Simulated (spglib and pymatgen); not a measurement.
**Ba₃Nb₂ZnO₉ in P-3m1**

```cif
data_Ba3Nb2O9Zn
_chemical_formula_sum 'Ba3 Nb2 Zn1 O9'
_space_group_name_H-M_alt 'P-3m1'
_space_group_IT_number 164
_space_group_name_Hall '-P 3 2"'
_cell_length_a 5.87143
_cell_length_b 5.87143
_cell_length_c 7.21181
_cell_angle_alpha 90.000
_cell_angle_beta 90.000
_cell_angle_gamma 120.000
loop_
_atom_site_label
_atom_site_type_symbol
_atom_site_symmetry_multiplicity
_atom_site_Wyckoff_symbol
_atom_site_fract_x
_atom_site_fract_y
_atom_site_fract_z
_atom_site_occupancy
Ba1 Ba 2 d 0.66667 0.33333 0.33445 1
Ba2 Ba 1 a 0.00000 0.00000 0.00000 1
Nb1 Nb 2 d 0.33333 0.66667 0.17726 1
Zn1 Zn 1 b 0.00000 0.00000 0.50000 1
O1 O 6 i 0.17199 0.34398 0.32449 1
O2 O 3 e 0.00000 0.50000 0.00000 1
```

Task: Decompose the zone-centre vibrations into irreducible representations and say which are IR or Raman active.

Result: Point group -3m, 15 atoms in the primitive cell, 45 modes. Γ = 4A1g + A2g + 5Eg + 2A1u + 8A2u + 10Eu. Acoustic: A2u + Eu. IR active: 7A2u + 9Eu. Raman active: 4A1g + 5Eg. Silent: A2g + 2A1u. (Labels as in phonopy's character tables, standard setting.)

Task: Which tensor components does the point group allow?

Result: 
```
Item                                                                                                   Value
------------------------  ----------------------------------------------------------------------------------
Point group                                                                                              -3m
Centre of inversion                                                                                      yes
Chiral (Sohncke) group                                                                                    no
Spontaneous polarisation                                                                           forbidden
Dielectric tensor                                                      2 independent; non-zero ε11, ε22, ε33
Piezoelectric tensor                                                                                all zero
Elastic tensor            6 independent; non-zero C11, C12, C13, C14, C22, C23, C24, C33, C44, C55, C56, C66
```

(Cartesian frame: a along x, b in the xy plane; Voigt indices.)

The structure is the DFT-relaxed one (GGA, GGA+U or r2SCAN) of Materials Project entry mp-7249. By spglib and pymatgen, symprec 0.01 Å.
